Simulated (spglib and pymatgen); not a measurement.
Space group Pnma (No. 62); a = 12.299 Å, b = 4.042 Å, c = 14.534 Å, α = β = γ = 90.00°

```tsv
atom	site	symmetry	x	y	z
Ba	4c	.m.	0.2415	0.7500	0.3378
Dy	4c	.m.	0.0657	0.7500	0.1088
Dy	4c	.m.	0.4203	0.2500	0.1015
S	4c	.m.	0.2062	0.2500	0.1620
S	4c	.m.	0.1231	0.2500	0.4764
S	4c	.m.	0.0240	0.2500	0.7169
S	4c	.m.	0.4183	0.2500	0.4237
```

Problem. Expand the sites to the full conventional cell.

Solution. 28 atoms, in fractional coordinates:

```
atom       x       y       z
----  ------  ------  ------
Ba    0.2415  0.7500  0.3378
Ba    0.2585  0.2500  0.8378
Ba    0.7415  0.7500  0.1622
Ba    0.7585  0.2500  0.6622
Dy    0.0657  0.7500  0.1088
Dy    0.4343  0.2500  0.6088
Dy    0.5657  0.7500  0.3912
Dy    0.9343  0.2500  0.8912
Dy    0.0797  0.7500  0.6015
Dy    0.4203  0.2500  0.1015
Dy    0.5797  0.7500  0.8985
Dy    0.9203  0.2500  0.3985
S     0.2062  0.2500  0.1620
S     0.2938  0.7500  0.6620
S     0.7062  0.2500  0.3380
S     0.7938  0.7500  0.8380
S     0.1231  0.2500  0.4764
S     0.3769  0.7500  0.9764
S     0.6231  0.2500  0.0236
S     0.8769  0.7500  0.5236
S     0.0240  0.2500  0.7169
S     0.4760  0.7500  0.2169
S     0.5240  0.2500  0.7831
S     0.9760  0.7500  0.2831
S     0.0817  0.7500  0.9237
S     0.4183  0.2500  0.4237
S     0.5817  0.7500  0.5763
S     0.9183  0.2500  0.0763
```

Coordinates from mp-1193410 of the Materials Project (computed, not measured). Worked out with spglib and pymatgen to 0.01 Å.
